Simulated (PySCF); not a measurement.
Gas-phase reaction: 3 H2BNH2 = 3 BH3 + NH3 + N2

Computed with PySCF (xtb for GFN2) and rigid-rotor harmonic-oscillator thermochemistry at 1 bar. † marks an energy on the PBE0/def2-TZVP geometry and frequencies; other levels use their own. CCSD(T) freezes the core. 6-31G* has spherical d functions here. All species are closed-shell singlets. H2BNH2: computed as isolated molecules; such fragments, hydroxides, amides, oligomers or adducts are transient or little studied in the gas. CCSD(T) isn't extrapolated to the basis-set limit; its ΔH°(298 K) is 503.1 kJ in def2-SVP and 491.7 kJ in def2-TZVPP. The harmonic model lacks anharmonicity and excited electronic states, which grow with temperature; levels with a mode under 35 cm⁻¹ are left out.

ΔH° and ΔS° at 298 K: BLYP/def2-TZVP† 494 kJ, 264 J/K; CCSD(T)/def2-SVP† 503 kJ, 264 J/K; GFN2-xTB 565 kJ, 262 J/K; HF/6-31G* 392 kJ, 264 J/K; HF/def2-TZVP† 407 kJ, 264 J/K.

### Question
With the heat capacities included, give log10 K (1 bar) at 800, 1400, 1800, 2000, 2500 K from BLYP/def2-TZVP†, CCSD(T)/def2-SVP†, GFN2-xTB, HF/6-31G*, HF/def2-TZVP†.

### Answer
```tsv
T (K)	BLYP/def2-TZVP†	CCSD(T)/def2-SVP†	GFN2-xTB	HF/6-31G*	HF/def2-TZVP†
800	-18.2	-18.8	-23.0	-11.5	-12.5
1400	-4.5	-4.8	-7.3	-0.6	-1.2
1800	-0.5	-0.8	-2.7	2.5	2.0
2000	0.9	0.6	-1.2	3.6	3.2
2500	3.3	3.1	1.6	5.5	5.1
```
